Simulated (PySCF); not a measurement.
Gas-phase reaction: 2 B2O3 → 4 B + 3 O2

Computed with PySCF and rigid-rotor harmonic-oscillator thermochemistry at 1 bar. 'Table' is the NASA 1993 thermochemical table (part measured, part estimated). † marks an energy on the PBE0/def2-TZVP geometry and frequencies. CCSD(T) freezes the core. Open shells (unrestricted): B (multiplicity 2, electronic degeneracy 6), O2 (multiplicity 3); the rest are closed-shell singlets. Spin-orbit splitting is ignored; it lowers the true energy and changes the entropy of B. B3LYP is the form with VWN-RPA correlation. CCSD(T) isn't extrapolated to the basis-set limit; its ΔH°(298 K) is 3876.2 kJ in def2-SVP and 3834.0 kJ in def2-TZVPP. The harmonic model lacks anharmonicity and excited electronic states, which grow with temperature; levels with a mode under 35 cm⁻¹ are left out. Soft modes under 120 cm⁻¹ make the harmonic entropy rough for B2O3. The table's entry may be an old estimate for B2O3 (not checked at source).

ΔH° and ΔS° at 298 K: table 3912 kJ, 662 J/K; B3LYP/def2-TZVP† 3888 kJ, 658 J/K; CCSD(T)/def2-SVP† 3876 kJ, 658 J/K; CCSD(T)/def2-TZVPP† 3834 kJ, 658 J/K.

With the heat capacities included, give log10 K at 500, 600, 1800, 2000, 2500 K for each.


```tsv
T (K)	table	B3LYP/def2-TZVP†	CCSD(T)/def2-SVP†	CCSD(T)/def2-TZVPP†
500	-373.9	-371.6	-370.4	-366.0
600	-305.7	-303.8	-302.8	-299.1
1800	-78.3	-77.8	-77.5	-76.3
2000	-67.0	-66.6	-66.3	-65.1
2500	-46.6	-46.3	-46.0	-45.2
```
Ten kJ in ΔG° is worth 1.04 decades in K at 500 K and 0.21 at 2500 K. Holding ΔH° and ΔS° at their 298 K values would give -47.2 (table), -46.9 (B3LYP/def2-TZVP†), -46.6 (CCSD(T)/def2-SVP†) at 2500 K.
